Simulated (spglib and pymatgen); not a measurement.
Space group P-1 (No. 2); a = 5.731 Å, b = 7.071 Å, c = 7.075 Å, α = 87.61°, β = γ = 78.30°

```csv
atom,site,symmetry,x,y,z
K,1a,-1,0.0000,0.0000,0.0000
Mn,2i,1,0.5749,0.1820,0.5172
Mn,2i,1,0.0757,0.1821,0.5140
Mn,2i,1,0.1672,0.5137,0.8180
Mn,2i,1,0.3340,0.4829,0.1818
O,2i,1,0.3258,0.0484,0.6414
O,2i,1,0.1710,0.9521,0.3574
O,2i,1,0.6500,0.3587,0.0484
O,2i,1,0.1468,0.3573,0.0484
O,2i,1,0.0217,0.6240,0.2921
O,2i,1,0.5205,0.6215,0.2937
O,2i,1,0.3319,0.2946,0.3792
O,2i,1,0.1678,0.7075,0.6238
```

Q: Decompose the zone-centre vibrations into irreducible representations and say which are IR or Raman active.

A: Point group -1, 25 atoms in the primitive cell, 75 modes. Γ = 36Ag + 39Au. Acoustic: 3Au. IR active: 36Au. Raman active: 36Ag. Silent: none. (Labels as in phonopy's character tables, standard setting.)

Coordinates from mp-1223635 of the Materials Project (computed, not measured). Analysis: spglib and pymatgen, 0.01 Å.
